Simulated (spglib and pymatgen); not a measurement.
Space group P-4m2 (No. 115); a = 4.563 Å, b = 4.563 Å, c = 6.539 Å, α = 90.00°, β = 90.00°, γ = 90.00°

```json
[
 {"atom": "In", "site": "1c", "symmetry": "-4m2", "x": "0.5000", "y": "0.5000", "z": "0.5000"},
 {"atom": "Ag", "site": "1a", "symmetry": "-4m2", "x": "0.0000", "y": "0.0000", "z": "0.0000"},
 {"atom": "Te", "site": "2g", "symmetry": "2mm.", "x": "0.0000", "y": "0.5000", "z": "0.2433"}
]
```

In a 2×2×2 supercell of the conventional cell, repeated periodically, the In atom at (0.5000, 0.5000, 0.5000) of the first cell is replaced by Sc; no atom relaxes.

Task: Which space group has the crystal after this change?

Result: Tetragonal, point group -42m (order 8, from 8), Pearson symbol tP32. (No energy is implied.) Sites in one of the equivalent settings:

Space group P-4m2 (No. 115); a = b = 9.126 Å, c = 13.079 Å, α = β = γ = 90.00°

```tsv
atom	site	symmetry	x	y	z
Sc	1a	-4m2	0.0000	0.0000	0.0000
In	1d	-4m2	0.0000	0.0000	0.5000
In	2g	2mm.	0.0000	0.5000	0.0000
In	2g	2mm.	0.0000	0.5000	0.5000
In	1b	-4m2	0.5000	0.5000	0.0000
In	1c	-4m2	0.5000	0.5000	0.5000
Ag	8l	1	0.2500	0.2500	0.2500
Te	4j	.m.	0.0000	0.2500	0.1284
Te	4j	.m.	0.2500	0.0000	0.3716
Te	4k	.m.	0.5000	0.2500	0.1284
Te	4k	.m.	0.2500	0.5000	0.3716
```

The structure is the DFT-relaxed one (GGA, GGA+U or r2SCAN) of Materials Project entry mp-1223798. By spglib and pymatgen, symprec 0.01 Å.
